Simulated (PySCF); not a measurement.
Gas-phase reaction: HNC + 2 C2H5 ⇌ CH2NH + 2 C2H4

Computed with PySCF and rigid-rotor harmonic-oscillator thermochemistry at 1 bar. S°(298 K) at PBE0/def2-TZVP differs from the NASA 1993 table for C2H5 (+9 J/mol/K); whether the harmonic model or the table's entry is off was not settled. † marks an energy on the PBE0/def2-TZVP geometry and frequencies; other levels use their own. MP2 and CCSD(T) freeze the core. 6-31G* has spherical d functions here. Open shells (unrestricted): C2H5 (multiplicity 2); the rest are closed-shell singlets. B3LYP is the form with VWN-RPA correlation. CH2NH: computed as isolated molecules; such fragments, hydroxides, amides, oligomers or adducts are transient or little studied in the gas. MP2 isn't extrapolated to the basis-set limit; its ΔH°(298 K) is -213.4 kJ in def2-SVP and -235.9 kJ in def2-TZVPP. CCSD(T) isn't extrapolated to the basis-set limit; its ΔH°(298 K) is -217.7 kJ in def2-SVP and -231.0 kJ in def2-TZVPP. The harmonic model lacks anharmonicity and excited electronic states, which grow with temperature; levels with a mode under 35 cm⁻¹ are left out. Internal rotation in C2H5 is treated as a harmonic vibration of one conformer, which makes the entropy rough.

```tsv
level	ΔE electronic, kJ	ΔH°(298 K), kJ	ΔS°(298 K), J/K	ΔG°(1800 K), kJ
B3LYP/6-31G*	-237	-222	-52	-97
B3LYP/def2-TZVP†	-243	-227	-53	-100
BLYP/def2-TZVP†	-256	-240	-53	-112
CCSD(T)/def2-TZVPP†	-247	-231	-53	-103
HF/6-31G*	-112	-92	-47	28
MP2/def2-TZVPP†	-252	-236	-53	-108
PBE0/def2-SVP†	-220	-204	-53	-76
r2SCAN/def2-TZVP†	-210	-194	-53	-67
ωB97M-V/def2-TZVP†	-242	-226	-53	-98
ωB97X-V/def2-TZVP†	-235	-220	-53	-92
```
ΔH° is lowest at BLYP/def2-TZVP† and highest at HF/6-31G*. No reference value is set beside these.
